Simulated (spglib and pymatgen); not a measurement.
## Sr$_{2}$GdCu$_{3}$(PbO$_{4}$)$_{2}$ in P4/mmm

```cif
data_Cu3GdO8Pb2Sr2
_chemical_formula_sum 'Sr2 Gd1 Cu3 Pb2 O8'
_space_group_name_H-M_alt 'P4/mmm'
_space_group_IT_number 123
_space_group_name_Hall '-P 4 2'
_cell_length_a 3.84619
_cell_length_b 3.84619
_cell_length_c 16.04175
_cell_angle_alpha 90.000
_cell_angle_beta 90.000
_cell_angle_gamma 90.000
loop_
_atom_site_label
_atom_site_type_symbol
_atom_site_symmetry_multiplicity
_atom_site_Wyckoff_symbol
_atom_site_fract_x
_atom_site_fract_y
_atom_site_fract_z
_atom_site_occupancy
Sr1 Sr 2 g 0.00000 0.00000 0.22191 1
Gd1 Gd 1 a 0.00000 0.00000 0.00000 1
Cu1 Cu 1 b 0.00000 0.00000 0.50000 1
Cu2 Cu 2 h 0.50000 0.50000 0.10639 1
Pb1 Pb 2 h 0.50000 0.50000 0.38779 1
O1 O 4 i 0.00000 0.50000 0.09365 1
O2 O 2 g 0.00000 0.00000 0.38400 1
O3 O 2 h 0.50000 0.50000 0.25165 1
```

Describe the stacking of atomic layers parallel to (100) and the surface mesh of an ideal cut.

Surface mesh 3.846 Å × 16.042 Å, angle 90.0°, area 61.70 Å². The stacking repeats (up to a lateral shift) every 3.846 Å. Layers (atoms within 0.1 Å grouped), per mesh:

```csv
layer,height (Å),atoms,gap to next (Å)
1,0.00,Cu2 O4 Pb2,1.92
2,1.92,Cu Gd O4 Sr2,1.92
```

Coordinates from mp-22543 of the Materials Project (computed, not measured). (spglib and pymatgen; tolerance 0.01 Å.)
